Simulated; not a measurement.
DFT, PBE, plane waves, the program's default PAW files: InSe, atoms displaced (from the phase in space group 194, mp-20485) (Se4In4), 8 atoms. Basis and mesh were picked for this test and aren't claimed converged.

```json
{
  "cell": "4.04, 4.04, 17.43 Å; 90, 90, 120°",
  "distance_to_the_nearest_atom": "2.57 to 2.64 Å",
  "task": "single point",
  "k mesh": "6×6×2",
  "hamiltonian.xc": "pbe",
  "kind_of_files": "paw",
  "scf.occupations.method": "fermi_dirac",
  "scf.occupations.width": "0.05 eV",
  "output.forces": "true",
  "binding of workers (--pin)": "off",
  "k-point pools (--kpoint-pools)": "1",
  "memory maximum (--max-ram)": "8GiB",
  "accuracy": "medium (default)",
  "basis.precision": "auto (default)",
  "basis.xc_grid": "2 (default)",
  "scf.mixing.algorithm": "auto (default)",
  "scf.mixing.preconditioner": "auto (default)",
  "scf.convergence.dr2_threshold": "2.46561e-07 (default)",
  "scf.lower_state_search": "light (default)",
  "k-points after symmetry": "40",
  "bands_at_the_start": "66",
  "electrons": "116",
  "plane waves at Γ": "4823",
  "cutoff (eV)": "420",
  "FFT grid": "30×30×120",
  "symmetry_operations": "1"
}
```

One run each.

All on 4 threads. Base settings, kept where nothing else is said: scf.eigensolver.kind = auto (default), scf.eigensolver.mixed_precision = false (default), scf.eigensolver.cushion = auto (default), scf.eigensolver.full_accuracy = false (default), scf.algorithm = auto (default) (scf.eigensolver.max_subspace_factor, scf.eigensolver.real_solve not set). The settings tried:
- scf.eigensolver.kind = davidson, scf.eigensolver.max_subspace_factor = 6
- scf.eigensolver.kind = davidson, scf.eigensolver.max_subspace_factor = 2
- scf.eigensolver.kind = davidson, scf.eigensolver.mixed_precision = true
- scf.eigensolver.real_solve = false
- scf.eigensolver.full_accuracy = true
- scf.eigensolver.kind = davidson, scf.eigensolver.cushion = true
- scf.algorithm = density_mixing
- the base settings
- scf.algorithm = direct_min
- scf.eigensolver.mixed_precision = true
- scf.eigensolver.kind = davidson

Q: Which settings need the fewest applications of H to a band, which the most, and do any fail to converge?

A: Fewest applications of H to a band, with those close behind: scf.eigensolver.real_solve = false (38517); the base settings (38654); scf.algorithm = density_mixing (38654). Most among those that reach the base run's result: scf.algorithm = direct_min (157916). All converged.

```json
[
 {"setting": "scf.eigensolver.real_solve = false", "applications of H to a band": "38517", "SCF iterations (all cycles of the run, searches included)": "7", "end": "converged"},
 {"setting": "the base settings", "applications of H to a band": "38654", "SCF iterations (all cycles of the run, searches included)": "7", "end": "converged"},
 {"setting": "scf.algorithm = density_mixing", "applications of H to a band": "38654", "SCF iterations (all cycles of the run, searches included)": "7", "end": "converged"},
 {"setting": "scf.eigensolver.kind = davidson, scf.eigensolver.max_subspace_factor = 6", "applications of H to a band": "68466", "SCF iterations (all cycles of the run, searches included)": "8", "end": "converged"},
 {"setting": "scf.eigensolver.kind = davidson, scf.eigensolver.mixed_precision = true", "applications of H to a band": "68719", "SCF iterations (all cycles of the run, searches included)": "8", "end": "converged"},
 {"setting": "scf.eigensolver.mixed_precision = true", "applications of H to a band": "68719", "SCF iterations (all cycles of the run, searches included)": "8", "end": "converged"},
 {"setting": "scf.eigensolver.kind = davidson", "applications of H to a band": "68771", "SCF iterations (all cycles of the run, searches included)": "8", "end": "converged"},
 {"setting": "scf.eigensolver.kind = davidson, scf.eigensolver.cushion = true", "applications of H to a band": "73236", "SCF iterations (all cycles of the run, searches included)": "8", "end": "converged"},
 {"setting": "scf.eigensolver.kind = davidson, scf.eigensolver.max_subspace_factor = 2", "applications of H to a band": "78427", "SCF iterations (all cycles of the run, searches included)": "8", "end": "converged"},
 {"setting": "scf.eigensolver.full_accuracy = true", "applications of H to a band": "89558", "SCF iterations (all cycles of the run, searches included)": "7", "end": "converged"},
 {"setting": "scf.algorithm = direct_min", "applications of H to a band": "157916", "SCF iterations (all cycles of the run, searches included)": "6", "end": "converged"}
]
```

An iteration's cost differs between solvers, so these counts don't give the time.

Keys are those of the program.
